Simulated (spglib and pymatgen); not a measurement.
```cif
data_Ce2Ga4Pd8Y2
_chemical_formula_sum 'Ce2 Y2 Ga4 Pd8'
_space_group_name_H-M_alt 'Pmc21'
_space_group_IT_number 26
_space_group_name_Hall 'P 2c -2'
_cell_length_a 7.13209
_cell_length_b 5.70079
_cell_length_c 7.45543
_cell_angle_alpha 90.000
_cell_angle_beta 90.000
_cell_angle_gamma 90.000
loop_
_atom_site_label
_atom_site_type_symbol
_atom_site_symmetry_multiplicity
_atom_site_Wyckoff_symbol
_atom_site_fract_x
_atom_site_fract_y
_atom_site_fract_z
_atom_site_occupancy
Ce1 Ce 2 b 0.50000 0.10080 0.96603 1
Y1 Y 2 a 0.00000 0.40104 0.03359 1
Ga1 Ga 2 b 0.50000 0.59894 0.11537 1
Ga2 Ga 2 a 0.00000 0.10106 0.38222 1
Pd1 Pd 4 c 0.30206 0.33733 0.31908 1
Pd2 Pd 4 c 0.19817 0.16406 0.68231 1
```

Q: Which lines does a powder of this crystal give with Mo Kα radiation (λ = 0.71073 Å)?

A: Simulated powder pattern, Mo Kα, λ = 0.71073 Å (kinematic, ideal powder, no thermal factors, no anomalous dispersion; the 30 strongest lines at most, above 1 %, up to 2θ = 45°):

```csv
2θ (°),d (Å),I/Imax (%),hkl
9.00,4.529,14,(011)
14.28,2.858,43,(112)
14.57,2.802,37,(211)
15.34,2.662,42,(021)
15.85,2.577,82,(202)
16.38,2.494,100,(121)
17.41,2.348,70,(212)
17.95,2.278,78,(013)
18.06,2.264,12,(022)
18.37,2.227,21,(220)
18.64,2.194,17,(310)
18.85,2.170,17,(113)
19.18,2.133,53,(221)
19.44,2.105,64,(311)
20.42,2.004,22,(302)
22.99,1.783,23,(400)+(131)
23.14,1.772,21,(014)
23.86,1.719,16,(114)
26.87,1.529,20,(232)
27.70,1.484,12,(330)
27.85,1.477,10.0,(133)
27.95,1.471,25,(323)
28.04,1.467,20,(304)
28.88,1.425,11,(040)
30.82,1.337,18,(215)
30.98,1.331,14,(034)
31.80,1.297,9.8,(512)
32.83,1.257,22,(521)
33.34,1.239,17,(225)
41.73,0.998,11,(027)
```

Structure: Materials Project mp-1226593, relaxed with DFT. (spglib and pymatgen; tolerance 0.01 Å.)
